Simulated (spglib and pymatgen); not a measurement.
## MgSc3Ru2: a form to analyse

A powder of MgSc3Ru2 is tetragonal.

Simulated powder pattern, Cu Kα, λ = 1.54184 Å (kinematic, ideal powder, no thermal factors, no anomalous dispersion; the 18 strongest lines at most, above 1 %, up to 2θ = 90°):

```
2θ (°)  I/Imax (%)
------  ----------
8.16           100
16.36           11
24.65          9.2
27.52          8.5
28.75          7.4
37.28           84
39.31           46
40.22          8.9
43.55           27
46.96          6.5
56.81           14
58.51          6.7
65.85          7.2
69.93           24
73.89          8.2
74.20           10
86.00          4.5
87.06          5.4
```

**Question.** Index the lines and give the lattice centring and cell parameters.

**Answer.** Centring P, a = b = 3.2411 Å, c = 10.8344 Å, α = β = γ = 90.00°. Lines: 8.16° (001), 16.36° (002), 24.65° (003), 27.52° (100), 28.75° (101), 37.28° (103), 39.31° (110), 40.22° (111), 43.55° (104), 46.96° (113), 56.81° (200), 58.51° (106), 65.85° (116), 69.93° (213), 73.89° (117), 74.20° (214), 86.00° (216), 87.06° (207). The structure behind the pattern has space group P4/mmm (No. 123); the lines alone need not fix it.

Structure: Materials Project mp-1018799, relaxed with DFT. (spglib and pymatgen; tolerance 0.01 Å.)
